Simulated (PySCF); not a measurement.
disilene (H4Si2), SMILES [SiH2]=[SiH2].

The structure is a stationary point at B3LYP-D3(BJ)/def2-TZVP.

All values below come from PBE/def2-TZVPD in PySCF.

Computed frontier levels, gap, dipole moment and polarisability:
```
Property                                                                                                         Value
---------------------------------------------------------------------------------------------  -----------------------
highest occupied level                                                                                        -5.36 eV
lowest empty level                                                                                            -2.90 eV
orbital gap                                                                                                    2.46 eV
dipole moment                                                                                                   0.00 D
quadrupole, principal values (traceless, Buckingham form, about the centre of nuclear charge)    -2.83, 0.06, 2.77 D·Å
mean static polarisability                                                                       75.4 bohr³ (11.18 Å³)
polarisability, principal values                                                               60.8, 62.2, 103.4 bohr³
```
